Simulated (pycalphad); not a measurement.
Computed with pycalphad from the COST 507 light-alloy database (1999), at 1 atm. These are 1990s assessments: newer ones move some temperatures and phases. Diffusion is slow at the low end, where real alloys seldom reach equilibrium.

Molar enthalpy of Cu-2.777Ni (wt.%) in equilibrium (SER reference):

| T (°C) | H (kJ/mol) | phases |
|---|---|---|
| 1677 | 61.84 | liquid |
| 1597 | 59.31 | liquid |
| 1517 | 56.77 | liquid |
| 1437 | 54.23 | liquid |
| 1357 | 51.69 | liquid |
| 1277 | 49.16 | liquid |
| 1197 | 46.63 | liquid |
| 1157 | 45.37 | liquid |
| 1117 | 44.11 | liquid |
| 1077 | 29.38 | fcc |
| 1037 | 28.18 | fcc |
| 957 | 25.80 | fcc |
| 877 | 23.45 | fcc |
| 797 | 21.13 | fcc |
| 717 | 18.82 | fcc |
| 637 | 16.55 | fcc |
| 557 | 14.30 | fcc |
| 477 | 12.09 | fcc |
| 397 | 9.90 | fcc |
| 317 | 7.74 | fcc |
| 237 | 5.63 | fcc |

Cooling from 1117 °C to 1077 °C, across the freezing range, releases 14.7 kJ/mol, or 232 J/g. The slope is 32 J/(mol K) in the liquid and 30 J/(mol K) just below the solidus, where it includes any heat of precipitation. Liquidus 1103 °C, solidus 1097 °C. Changes were sought between steps of 40 K, so a narrower field can be missed.
